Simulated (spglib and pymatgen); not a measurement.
Space group Fm-3m (No. 225); a = 4.9360 Å, b = 4.9360 Å, c = 4.9360 Å, α = 90.00°, β = 90.00°, γ = 90.00°

```tsv
atom	site	symmetry	x	y	z
Tm	4a	m-3m	0.0000	0.0000	0.0000
```

Q: Describe the stacking of atomic layers parallel to (110) and the surface mesh of an ideal cut.

A: Surface mesh 3.490 Å × 4.936 Å, angle 90.0°, area 17.23 Å². The stacking repeats (up to a lateral shift) every 1.745 Å. Layers (atoms within 0.1 Å grouped), per mesh:

```
layer  height (Å)  atoms  gap to next (Å)
-----  ----------  -----  ---------------
1            0.00     Tm             1.75
```

The structure is the DFT-relaxed one (GGA, GGA+U or r2SCAN) of Materials Project entry mp-10660. (spglib and pymatgen; tolerance 0.01 Å.)
